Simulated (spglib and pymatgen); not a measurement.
Space group Cmmm (No. 65); a = 11.714 Å, b = 11.999 Å, c = 3.863 Å, α = 90.00°, β = 90.00°, γ = 90.00°

```
atom  site  symmetry       x       y       z
----  ----  --------  ------  ------  ------
Dy      4j       m2m  0.5000  0.3119  0.5000
Dy      4h       2mm  0.1516  0.5000  0.5000
Ni      4f     ..2/m  0.2500  0.2500  0.5000
Ni      2a       mmm  0.0000  0.0000  0.0000
Ni      8p       ..m  0.1076  0.3234  0.0000
Ni      8p       ..m  0.1830  0.1085  0.0000
Ni      4h       2mm  0.3763  0.5000  0.5000
C       4i       m2m  0.0000  0.4432  0.0000
C       4e     ..2/m  0.2500  0.2500  0.0000
```

Problem. List the spots of the zero-order Laue zone for the beam along [210].

Solution. one of each Friedel pair, out to 0.79 1/Å (kinematic intensities, thin crystal, no double diffraction; above 0.5 % of the strongest):

```csv
hkl,g (1/Å),d (Å),I (%)
2 -4 1,0.455,2.196,8.1
2 -4 -1,0.455,2.196,8.1
002,0.518,1.931,100
4 -8 0,0.749,1.335,0.9
4 -8 1,0.793,1.262,10
4 -8 -1,0.793,1.262,10
```

Coordinates from mp-1190673 of the Materials Project (computed, not measured). (spglib and pymatgen; tolerance 0.01 Å.)
